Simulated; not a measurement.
# Y2NO2 MXene monolayer in a perpendicular field, part 2 of 4

Wanted: the out-of-plane response of the Y2NO2 MXene monolayer. A positive field points along +c.

Plane-wave DFT, PBE-D3(BJ), built-in PAW (set soft_1); PAW set soft_1 (the session's first sound run).

So far. Step 2 (Relaxation): The lattice constant a goes from 3.406 to 3.527 Å.

## (3) Atoms held, field 0

A sawtooth potential applies the field, turning back in the middle of the vacuum. With the dipole correction the typed value is the field outside the slab. The induced dipole is small, so the SCF threshold is tight.

The cell differs from the one that the last finished run ended in (c 41.633 → 22.598 Å).

File input.yaml:

```yaml
crystal:
  lattice:
    - [3.526645476, 0.0, 0.0]
    - [-1.763322738, 3.0541645724, 0.0]
    - [0.0, 0.0, 22.5979764978]
  atoms:
    - { symbol: O, position: [0.3333333333, 0.6666666667, 0.3982657474] }
    - { symbol: "Y", position: [0.6666666667, 0.3333333333, 0.4323790872] }
    - { symbol: "N", position: [0.0, 0.0, 0.5] }
    - { symbol: "Y", position: [0.3333333333, 0.6666666667, 0.5676209128] }
    - { symbol: O, position: [0.6666666667, 0.3333333333, 0.6017342526] }
kpoints:
  mp_grid: { grid: [18, 18, 1] }
  band_path:
    path: [[0, 0, 0], [0.5, 0, 0], [0.33333333, 0.33333333, 0], [0, 0, 0]]
    npoints: 16
hamiltonian:
  xc: pbe
  dispersion: d3bj
  pseudopotentials: { kind: paw, paw: { folder: soft_1 } }
scf:
  occupations: { method: fermi_dirac, width: 0.05 }
  convergence: { dr2_threshold: 1.0e-10 }
efield:
  axis: 3
  dipole_correction: true
  ramp_position: 0.97
  ramp_width: 0.06
  amplitude: 0
output:
  dos: { projected: true, e_range: [-6, 5] }
  bader: true
  write_potential: true
  write_density: true
  volumetric_format: npy
  elf: true
```

Command:

```
dft run input.yaml --threads 4 --pin off --max-ram 6144MiB --backend cpu --events-out ev --progress --plain --runs-dir out
```

Numbers of over 12 decimals in the logs are rounded to 6 here.

What it wrote:

```text
[...]
Crystal: 5 atoms, lattice volume = 243.402 Å³
Basis set: ecut = 420 eV, 4713 PW (Γ)
Bands: 25, of which v1, the nominal top of the filled ones, is band 20 counted from 1 (19 counted from 0)
Symmetry: 6 space group operations
k-points: 37 of 324 (time reversal used)
[...]
SCF iter   1: F=—  HF=-9229.230256 eV  |F-HF|=—  |Δ(HF+E_count)|=         —  Δρ=8.54e-2  dr2=2.09e1  ethr=3.10e-3  p=0.000 e·Å  D=1.85e-14 V/Å  ΔV_dip=-0.00 eV  dr2_dipole=1.23e-9  V_vac-E_F(+/−)=11.97/11.97 eV  ⟨swp⟩=7.4  Hψ=5025  notcnv=0
efield: sawtooth ramp at fractional position 0.9700 (set: `efield.ramp_position`, or a place that a band, a saddle search or an elastic batch's reference lends), width 0.0600; the density the first Hamiltonian is built on has a dipole p = 0.000 e·Å; the dipole correction subtracts the counter field D = 1.85e-14 V/Å, which shifts the + side's vacuum level by -0.00 eV against the − side's; the planar-averaged density in the ramp window peaks in size at 9.6e-7 e/Å³
[...]
SCF iter   2: F=—  HF=-9224.408228 eV  |F-HF|=—  |Δ(HF+E_count)|=    4.82e0  Δρ=4.20e-2  dr2=4.03e0  ethr=3.10e-3  p=0.000 e·Å  D=5.14e-5 V/Å  ΔV_dip=-0.00 eV  dr2_dipole=8.23e-10  V_vac-E_F(+/−)=4.20/4.20 eV  ⟨swp⟩=9.2  Hψ=3830  notcnv=0  defer=44
[...]
SCF iter  13: F=-9223.659257 eV  HF=-9223.659257 eV  |F-HF|=3.09e-11  |Δ(HF+E_count)|=  6.71e-10  Δρ=7.13e-8  dr2=8.06e-12  ethr=1.00e-12  p=-0.000 e·Å  D=-1.82e-8 V/Å  ΔV_dip=0.00 eV  dr2_dipole=1.43e-14  V_vac-E_F(+/−)=6.52/6.52 eV  ⟨swp⟩=13.6  Hψ=4503  notcnv=0
SCF 1 converged in 13 iterations: F = -9223.659257 eV  dr2 = 8.06e-12
[...]
NSCF: frozen V_eff on 49 k-points
efield: sawtooth ramp at fractional position 0.9700 (kept from the solve that this one continues, or follows in the run), width 0.0600; the density the first Hamiltonian is built on has a dipole p = -0.000 e·Å; the dipole correction subtracts the counter field D = -1.82e-8 V/Å, which shifts the + side's vacuum level by +0.00 eV against the − side's; the planar-averaged density in the ramp window peaks in size at 1.0e-6 e/Å³
[...]
SCF converged after 13 iterations
Free energy (F): -9223.659257 eV
[...]
Internal energy: -9223.624161 eV  (E = F + TS)
E sigma→0 (E₀):  -9223.641709 eV
Entropy (-TS):   -0.035096 eV (-7.019 meV/atom)
Fermi energy:    -1.960835 eV
Dipole field:    D = 0.000000 V/Å  (p = 0.000000 e·Å, saw-weighted, corrected)
Work function:   Φ+ = 6.5232 eV   Φ− = 6.5232 eV
Levels:          The Fermi level and band energies are counted from a zero that moves with the ramp; work functions are not
[...]
--- Band table (eV; the first three rows and the last of 37) ---
  k-point 0: bands = [... 16 lower, -3.6269, -2.1354, -1.5202, -1.5202, 2.7079, 3.4817, 3.5431, 3.5431, ... 1 higher]
  k-point 1: bands = [... 16 lower, -3.6138, -2.0887, -1.6330, -1.5563, 2.7479, 3.4900, 3.5518, 3.6086, ... 1 higher]
  k-point 2: bands = [... 16 lower, -3.5792, -2.0092, -1.8900, -1.6541, 2.7810, 3.5617, 3.5994, 3.7586, ... 1 higher]
  k-point 36: bands = [... 16 lower, -3.3340, -2.8827, -2.3560, -2.3560, 3.0366, 3.9237, 3.9237, 4.0258, ... 1 higher]
--- Bader charges: 5 sites ---
  site symbol  charge [e]  shift [e]
     0      O     -1.3023     0.0002
     1      Y      2.0556     0.0003
     2      N     -1.5066     0.0002
     3      Y      2.0556     0.0003
     4      O     -1.3023     0.0002
  estimated error of the sums over rays = 4.8e-4 e
```

Run time: 17 s. Hardware: 4 threads of Arm Neoverse V2, shared host; peak memory 0.63 GiB.

Numbers from this step:

- energy at zero smearing: -9223.6417 eV
- work function, upper face: 6.523 eV
- dipole along the normal: 1.71e-7 e·Å

Running mean over a fixed 2.7 Å (it still follows the layers) of the planar mean; the ramp of the sawtooth is left out. Electron's electrostatic potential energy less the Fermi level against z:

z (Å), electron's electrostatic potential energy less the Fermi level (eV) and a bar from the least value:
```
        3       6.52 ##############################
        4       6.52 ##############################
        5       6.52 ##############################
        6       6.51 ##############################
        7       6.22 #############################
        8       2.18 ####################
        9      -4.12 ######
       10      -6.58 
       11      -4.41 #####
       12      -5.57 ##
       13      -5.93 ##
       14      -1.87 ###########
       15       4.55 #########################
       16       6.44 ##############################
       17       6.52 ##############################
       18       6.52 ##############################
       19       6.52 ##############################
```

The density of states has structure finer than the step of the table below, so its rows give means over 0.25 eV, whole bins alone (the curve runs from -6 to 1.99 eV). Peaks (eV: height): -2.750: 11.4, -1.860: 12.1, -1.620: 18.5, -1.530: 17.0, -0.540: 9.53, -0.400: 12.8, -0.290: 16.0.

Density of states against energy, zero at the Fermi level; means over each step:

| energy (eV) | density of states (states/eV a cell) |
| --- | --- |
| -3.25 | 0 |
| -3.00 | 0.745 |
| -2.75 | 4.84 |
| -2.50 | 3.20 |
| -2.25 | 6.84 |
| -2.00 | 6.26 |
| -1.75 | 10.8 |
| -1.50 | 10.9 |
| -1.25 | 3.89 |
| -1.00 | 0.740 |
| -0.75 | 2.66 |
| -0.50 | 6.21 |
| -0.25 | 9.16 |
| 0.00 | 4.20 |
| 0.25 | 1.68 |
| 0.50 | 0.172 |
| 0.75 | 0 |

Projected DOS per atom over height of the atomic layer and energy from the Fermi level. Layers: O Y N Y O from below.

Values in states/eV, 22 rows by 5 columns, each cell a mean:
```
0.00 0.00 0.00 0.00 0.00
0.00 0.00 0.00 0.00 0.00
0.00 0.00 0.00 0.00 0.00
0.00 0.00 0.00 0.00 0.00
0.09 0.03 0.57 0.03 0.09
0.59 0.19 2.69 0.19 0.59
1.37 0.40 4.23 0.40 1.37
0.77 0.25 1.39 0.25 0.77
0.74 0.10 0.10 0.10 0.74
3.11 0.77 1.11 0.77 3.11
3.33 1.06 0.94 1.06 3.33
2.09 0.81 0.60 0.81 2.09
1.07 0.60 0.79 0.60 1.07
0.45 0.31 0.41 0.31 0.45
0.00 0.00 0.00 0.00 0.00
0.00 0.00 0.00 0.00 0.00
0.00 0.00 0.00 0.00 0.00
0.00 0.00 0.00 0.00 0.00
0.00 0.00 0.00 0.00 0.00
0.00 0.00 0.00 0.00 0.00
0.00 0.00 0.00 0.00 0.00
0.00 0.00 0.00 0.00 0.00
```
Columns: height of the atomic layer (Å) from 9 to 13.6 (not evenly spaced); rows upwards: energy from the Fermi level (eV) from -5.96 to 1.96.

Electronic bands along the path, in eV, zero at the Fermi level:

| point | band 17 | band 18 | band 19 | band 20 | band 21 | band 22 | band 23 | band 24 |
| --- | --- | --- | --- | --- | --- | --- | --- | --- |
| Γ | -1.67 | -0.17 | 0.44 | 0.44 | 4.67 | 5.44 | 5.50 | 5.50 |
| halfway | -1.49 | -0.61 | -0.03 | 0.09 | 4.59 | 5.80 | 6.02 | 6.29 |
| M | -1.03 | -0.71 | -0.29 | -0.22 | 4.57 | 6.18 | 6.44 | 6.45 |
| halfway | -1.32 | -0.75 | -0.36 | -0.28 | 4.88 | 6.03 | 6.05 | 6.20 |
| K | -1.37 | -0.92 | -0.40 | -0.40 | 5.00 | 5.88 | 5.88 | 5.99 |
| halfway | -1.60 | -0.54 | -0.23 | 0.05 | 4.73 | 5.78 | 6.21 | 6.24 |
| Γ | -1.67 | -0.17 | 0.44 | 0.44 | 4.67 | 5.44 | 5.50 | 5.50 |

Electrostatic potential energy in the ca plane at fractional y = 0.333, with atoms of Y and O within 0.2 Å of it. With pseudopotentials it is smooth inside the atoms' cores, unlike the true potential.

Ten even steps from '0' (-43 eV) to '9' (5 eV), each cell a mean:
```
99999999999999999875347899988888999999999999
99999999999999998730003789999733799999999999
99999999999999998610001689999400399999999999
99999999999999998720001689999511499999999999
99999999999999999852015889998866999999999999
99999999999999999987678899888889999999999999
99999999999999999998889999876678999999999999
99999999999999999999999999876678999999999999
99999999999999999988888999887788999999999999
```
Columns run along c (16.0 Å, from fractional 0.11 to 0.82 of the cell; values clipped at the 3rd and 97th percentile), rows up along a (3.5 Å). Atoms in or near the plane, at fractional coordinates: Y at (0.43, 0.67), O at (0.60, 0.67).

Valence density in the ca plane at fractional y = 0.333, with atoms of Y and O within 0.2 Å of it. It is the smooth field of the valence electrons, not physical close to the nuclei.

Ten steps, logarithmic in the rise over the least value, from '0' (0.0 e/Å³) to '9' (7.0 e/Å³), each cell a mean:
```
00000000000000001235553222222444310000000000
00000000000000000257876311123678631000000000
00000000000000001378887411124799741000000000
00000000000000001368886311124799741000000000
00000000000000001246764221123466421000000000
00000000000000001233432222223333210000000000
00000000000000001233222333333332100000000000
00000000000000002333222333334431000000000000
00000000000000001233322233223332100000000000
```
Columns run along c (16.0 Å, from fractional 0.11 to 0.82 of the cell), rows up along a (3.5 Å). Atoms in or near the plane, at fractional coordinates: Y at (0.43, 0.67), O at (0.60, 0.67).

ELF in the ca plane at fractional y = 0.333, with atoms of Y and O within 0.2 Å of it. It is the smooth field of the valence electrons, not physical close to the nuclei.

Ten even steps from '0' (0.00) to '9' (0.86), each cell a mean:
```
00000000000000001125762133101367753100000000
00000000000000000279998201015899975210000000
00000000000000000598589300027965985210000000
00000000000000000499799300027977985210000000
00000000000000000148995112103689874200000000
00000000000000012212321254101134532000000000
00000000000000135653102576213310000000000000
00000000000000135775212686224410000000000000
00000000000000124431101465211111211000000000
```
Columns run along c (16.0 Å, from fractional 0.11 to 0.82 of the cell), rows up along a (3.5 Å). Atoms in or near the plane, at fractional coordinates: Y at (0.43, 0.67), O at (0.60, 0.67).

The work function of the upper face is 6.52 eV.

## (4) Atoms held, field 0.03 V/Å

input.yaml, as its differences from that of step 3:

```diff
@@ -28,6 +28,4 @@
   ramp_width: 0.06
-  amplitude: 0
+  amplitude: 0.03
 output:
-  dos: { projected: true, e_range: [-6, 5] }
-  bader: true
   write_potential: true
@@ -35,2 +33 @@
   volumetric_format: npy
-  elf: true
```

What it wrote:

```text
[...]
Crystal: 5 atoms, lattice volume = 243.402 Å³
Basis set: ecut = 420 eV, 4713 PW (Γ)
Bands: 25, of which v1, the nominal top of the filled ones, is band 20 counted from 1 (19 counted from 0)
Symmetry: 6 space group operations
k-points: 37 of 324 (time reversal used)
[...]
k-point 0: bands = [... 16 lower, -3.6269, -2.1354, -1.5203, -1.5203, 2.7075, 3.4745, 3.5431, 3.5431, ... 1 higher]
  k-point 1: bands = [... 16 lower, -3.6138, -2.0887, -1.6330, -1.5563, 2.7475, 3.4832, 3.5516, 3.6086, ... 1 higher]
  k-point 2: bands = [... 16 lower, -3.5791, -2.0092, -1.8900, -1.6541, 2.7807, 3.5543, 3.6000, 3.7634, ... 1 higher]
  k-point 36: bands = [... 16 lower, -3.3326, -2.8827, -2.3588, -2.3532, 3.0365, 3.9170, 3.9303, 4.0258, ... 1 higher]
[key lines of the parts left out:]
SCF converged after 14 iterations
Free energy (F): -9223.659409 eV
Fermi energy:    -1.960851 eV
Dipole field:    D = 0.007554 V/Å  (p = 0.010161 e·Å, saw-weighted, corrected)
```

It took 10 s on 4 threads; peak memory 0.6 GiB.

The dipole is 0.0102 e·Å.

## (5) Single point, field -0.03 V/Å

input.yaml, as its differences from that of step 4:

```diff
@@ -28,3 +28,3 @@
   ramp_width: 0.06
-  amplitude: 0.03
+  amplitude: -0.03
 output:
```

What it wrote:

```text
[...]
Crystal: 5 atoms, lattice volume = 243.402 Å³
Basis set: ecut = 420 eV, 4713 PW (Γ)
Bands: 25, of which v1, the nominal top of the filled ones, is band 20 counted from 1 (19 counted from 0)
Symmetry: 6 space group operations
k-points: 37 of 324 (time reversal used)
[...]
k-point 0: bands = [... 16 lower, -3.6269, -2.1354, -1.5203, -1.5203, 2.7075, 3.4745, 3.5431, 3.5431, ... 1 higher]
  k-point 1: bands = [... 16 lower, -3.6138, -2.0887, -1.6330, -1.5563, 2.7475, 3.4832, 3.5516, 3.6086, ... 1 higher]
  k-point 2: bands = [... 16 lower, -3.5791, -2.0092, -1.8900, -1.6541, 2.7807, 3.5543, 3.6000, 3.7634, ... 1 higher]
  k-point 36: bands = [... 16 lower, -3.3326, -2.8827, -2.3588, -2.3532, 3.0365, 3.9170, 3.9303, 4.0258, ... 1 higher]
[key lines of the parts left out:]
SCF converged after 14 iterations
Free energy (F): -9223.659409 eV
Fermi energy:    -1.960851 eV
Dipole field:    D = -0.007554 V/Å  (p = -0.010161 e·Å, saw-weighted, corrected)
```

Elapsed: 10 s, on 4 threads; peak memory 0.6 GiB.

The dipole is -0.0102 e·Å.

## (6) Atoms held, field 0.15 V/Å

input.yaml, as its differences from that of step 5:

```diff
@@ -26,5 +26,5 @@
   dipole_correction: true
-  ramp_position: 0.97
-  ramp_width: 0.06
-  amplitude: -0.03
+  ramp_position: 0.9482
+  ramp_width: 0.1036
+  amplitude: 0.15
 output:
```

What it wrote:

```text
[...]
Crystal: 5 atoms, lattice volume = 243.402 Å³
Basis set: ecut = 420 eV, 4713 PW (Γ)
Bands: 25, of which v1, the nominal top of the filled ones, is band 20 counted from 1 (19 counted from 0)
Symmetry: 6 space group operations
k-points: 37 of 324 (time reversal used)
[...]
k-point 0: bands = [... 16 lower, -3.6269, -2.1356, -1.5207, -1.5207, 2.6950, 3.3529, 3.5420, 3.5420, ... 1 higher]
  k-point 1: bands = [... 16 lower, -3.6135, -2.0890, -1.6334, -1.5568, 2.7368, 3.3653, 3.5498, 3.6075, ... 1 higher]
  k-point 2: bands = [... 16 lower, -3.5783, -2.0096, -1.8904, -1.6545, 2.7752, 3.4333, 3.6012, 3.7891, ... 1 higher]
  k-point 36: bands = [... 16 lower, -3.3271, -2.8831, -2.3701, -2.3422, 3.0350, 3.8891, 3.9556, 4.0258, ... 1 higher]
[key lines of the parts left out:]
SCF converged after 15 iterations
Free energy (F): -9223.663065 eV
Fermi energy:    -1.961191 eV
Dipole field:    D = 0.037754 V/Å  (p = 0.050784 e·Å, saw-weighted, corrected)
```

Elapsed: 10 s, on 4 threads; peak memory 0.59 GiB.

The dipole is 0.0508 e·Å.

## (7) Atoms held, field 0.25 V/Å

input.yaml, as its differences from that of step 6:

```diff
@@ -28,3 +28,3 @@
   ramp_width: 0.1036
-  amplitude: 0.15
+  amplitude: 0.25
 output:
```

What it wrote:

```text
[...]
Crystal: 5 atoms, lattice volume = 243.402 Å³
Basis set: ecut = 420 eV, 4713 PW (Γ)
Bands: 25, of which v1, the nominal top of the filled ones, is band 20 counted from 1 (19 counted from 0)
Symmetry: 6 space group operations
k-points: 37 of 324 (time reversal used)
[...]
k-point 0: bands = [... 16 lower, -3.6270, -2.1361, -1.5215, -1.5215, 2.6659, 3.1876, 3.5401, 3.5401, ... 1 higher]
  k-point 1: bands = [... 16 lower, -3.6131, -2.0895, -1.6342, -1.5575, 2.7113, 3.2029, 3.5470, 3.6055, ... 1 higher]
  k-point 2: bands = [... 16 lower, -3.5768, -2.0102, -1.8911, -1.6553, 2.7624, 3.2680, 3.5986, 3.7870, ... 1 higher]
  k-point 36: bands = [... 16 lower, -3.3231, -2.8838, -2.3797, -2.3332, 3.0322, 3.8646, 3.9753, 4.0259, ... 1 higher]
[key lines of the parts left out:]
SCF converged after 15 iterations
Free energy (F): -9223.669836 eV
Fermi energy:    -1.961827 eV
Dipole field:    D = 0.062932 V/Å  (p = 0.084651 e·Å, saw-weighted, corrected)
```

The job ended after 10 s (4 threads; peak memory 0.6 GiB; 40 s of CPU time).

The dipole is 0.0847 e·Å.

## (8) Single point, field -0.25 V/Å

input.yaml, as its differences from that of step 7:

```diff
@@ -28,4 +28,6 @@
   ramp_width: 0.1036
-  amplitude: 0.25
+  amplitude: -0.25
 output:
+  dos: { projected: true, e_range: [-6, 5] }
+  bader: true
   write_potential: true
@@ -33 +35,2 @@
   volumetric_format: npy
+  elf: true
```

What it wrote:

```text
[...]
Crystal: 5 atoms, lattice volume = 243.402 Å³
Basis set: ecut = 420 eV, 4713 PW (Γ)
Bands: 25, of which v1, the nominal top of the filled ones, is band 20 counted from 1 (19 counted from 0)
Symmetry: 6 space group operations
k-points: 37 of 324 (time reversal used)
[...]
k-point 36: bands = [... 16 lower, -3.3231, -2.8838, -2.3797, -2.3332, 3.0322, 3.8646, 3.9753, 4.0259, ... 1 higher]
--- Bader charges: 5 sites ---
  site symbol  charge [e]  shift [e]
     0      O     -1.2917     0.0002
     1      Y      2.0569     0.0003
     2      N     -1.5068     0.0002
     3      Y      2.0543     0.0003
     4      O     -1.3128     0.0002
  estimated error of the sums over rays = 4.8e-4 e
[key lines of the parts left out:]
SCF converged after 15 iterations
Free energy (F): -9223.669836 eV
Fermi energy:    -1.961827 eV
Dipole field:    D = -0.062931 V/Å  (p = -0.084650 e·Å, saw-weighted, corrected)
```

Wall time 18 s (4 threads); peak memory 0.61 GiB.

The dipole is -0.0847 e·Å.

## (9) Response, atoms held

This step: plane-wave DFT, PBE-D3(BJ), built-in PAW (set soft_1); response to a field along the normal, atoms held; PAW set soft_1.

The dipoles give the slope, and the difference of two potentials shows where the field is screened.

This step gave:

- equivalent conductor thickness p/(ε₀AE): 5.690 Å
- distance between the outer atoms: 4.598 Å

Table of dipole of the cell by applied field:

| applied field (V/Å) | dipole of the cell (e·Å) |
| --- | --- |
| -0.250 | -0.0847 |
| -0.030 | -0.0102 |
| 0.000 | 1.7e-7 |
| 0.030 | 0.0102 |
| 0.150 | 0.0508 |
| 0.250 | 0.0847 |

Local field over the applied field, running mean. From the potentials at -0.03 and 0.03 V/Å; running mean over 2.5 Å. Table of local field over applied field by z:

| z (Å) | local field over applied field |
| --- | --- |
| 4.10 | 1.000 |
| 4.52 | 1.000 |
| 4.94 | 0.999 |
| 5.23 | 0.998 |
| 5.65 | 0.994 |
| 6.07 | 0.984 |
| 6.50 | 0.960 |
| 6.78 | 0.929 |
| 7.20 | 0.851 |
| 7.63 | 0.735 |
| 8.05 | 0.596 |
| 8.33 | 0.496 |
| 8.76 | 0.352 |
| 9.18 | 0.234 |
| 9.60 | 0.153 |
| 9.89 | 0.119 |
| 10.31 | 0.0920 |
| 10.73 | 0.0909 |
| 11.16 | 0.101 |
| 11.44 | 0.101 |
| 11.86 | 0.0909 |
| 12.29 | 0.0920 |
| 12.71 | 0.119 |
| 12.99 | 0.153 |
| 13.42 | 0.234 |
| 13.84 | 0.352 |
| 14.27 | 0.496 |
| 14.55 | 0.596 |
| 14.97 | 0.735 |
| 15.39 | 0.851 |
| 15.82 | 0.929 |
| 16.10 | 0.960 |
| 16.52 | 0.984 |
| 16.95 | 0.994 |
| 17.37 | 0.998 |
| 17.65 | 0.999 |
| 18.08 | 1.000 |
| 18.50 | 1.000 |

Electrons, planar mean, per unit field. Induced electron density against z:

| z (Å) | induced electron density (e/Å³ per V/Å) |
| --- | --- |
| 4.5 | 1.4e-6 |
| 5.0 | 5.1e-6 |
| 5.5 | 1.8e-5 |
| 6.0 | 6.0e-5 |
| 6.5 | 1.9e-4 |
| 7.0 | 5.4e-4 |
| 7.5 | 0.00140 |
| 8.0 | 0.00291 |
| 8.5 | 0.00313 |
| 9.0 | 0.00167 |
| 9.5 | 5.2e-4 |
| 10.0 | -6.7e-4 |
| 10.5 | 3.3e-5 |
| 11.0 | 4.5e-4 |
| 11.5 | -3.2e-4 |
| 12.0 | -2.8e-4 |
| 12.5 | 6.7e-4 |
| 13.0 | -6.4e-5 |
| 13.5 | -0.00180 |
| 14.0 | -0.00267 |
| 14.5 | -0.00319 |
| 15.0 | -0.00166 |
| 15.5 | -6.6e-4 |
| 16.0 | -2.3e-4 |
| 16.5 | -7.6e-5 |
| 17.0 | -2.3e-5 |
| 17.5 | -6.5e-6 |
| 18.0 | -1.8e-6 |
| 18.5 | -4.6e-7 |

By hand: between -0.03 and 0.03 V/Å the dipole changes by 0.02032 e·Å, a slope of 0.3387 e·Å²/V. A perfect conductor of thickness t has p = ε₀AEt, so t = 180.95 × 0.3387 / 10.771 = 5.69 Å (e/ε₀ = 180.95 V·Å, A in Å²).

The induced dipole is that of a conductor 5.69 Å thick.

[end of part 2 of 4]

[Logs are printed without paths, hosts, clocks, repeated set-up lines and the standing remarks that a program may print on its own settings, such as how far it seeks lower states.]

[Hosts, paths, dates, database ids (printed as entryN), source tags and the programs' standing remarks are cut or masked in the printed files.]

[Maps of the electrostatic potential energy from the program leave out the sawtooth potential of an applied field or a dipole correction, so their vacuum need not be flat; planar profiles and work functions include it.]

[The density of states shown here was stored with 400 of the rows of the run's finer table, so its peaks can read low, often by over a quarter, or be missed, and its means over a window can be off by a tenth or more.]
